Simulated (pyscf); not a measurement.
Single points on ωB97X-D3(BJ)/def2-SVP structures (PySCF, gas phase). MP2 and CC: frozen core, UHF for open shells. ΔMP2 is the change of the MP2 total energy from the triple- to the quadruple-zeta basis.

### Question
For vinyl (•HC=CH₂) + hydrogen fluoride (HF) → •H₂C–CH₂–F, an insertion (doublet surface; F–H broken, C–F, C–H formed), PBE/def2-TZVP gives ΔE‡ = 29.4 kJ/mol and ΔE = -114.7 kJ/mol (zero: the separated reactants). In which direction and how far do B3LYP-D3(BJ)/def2-TZVP, ωB97M-D3(BJ)/def2-TZVP, CCSD(T)/def2-TZVPP + ΔMP2(QZVPP) move these?

### Answer
B3LYP-D3(BJ): ΔE‡ = 45.1 kJ/mol, ΔE = -111.1 kJ/mol; ωB97M-D3(BJ): ΔE‡ = 64.7 kJ/mol, ΔE = -112.7 kJ/mol; CCSD(T): ΔE‡ = 97.8 kJ/mol, ΔE = -96.9 kJ/mol. PBE's barrier lies under all of them, by 15.7 to 68.4 kJ/mol. Its reaction energy lies under all of them, by 2.0 to 17.8 kJ/mol. Low barriers are usual for a GGA, whose delocalisation error favours stretched bonds. On the reactant side the descent ends in a complex, 17.9 kJ/mol under the separated species and 77.9 kJ/mol under the saddle at ωB97X-D3(BJ)/def2-TZVP. At ωB97X-D3(BJ) the barrier from the zero used here is 60.0 kJ/mol. This is the saddle that the search found; another between the same sides may lie lower. The CCSD(T) − MP2 part came from the unnamed code, without density fitting, on the same reference. A UHF reference is spin-contaminated (<S²> up to 0.96), which harms MP2 most.
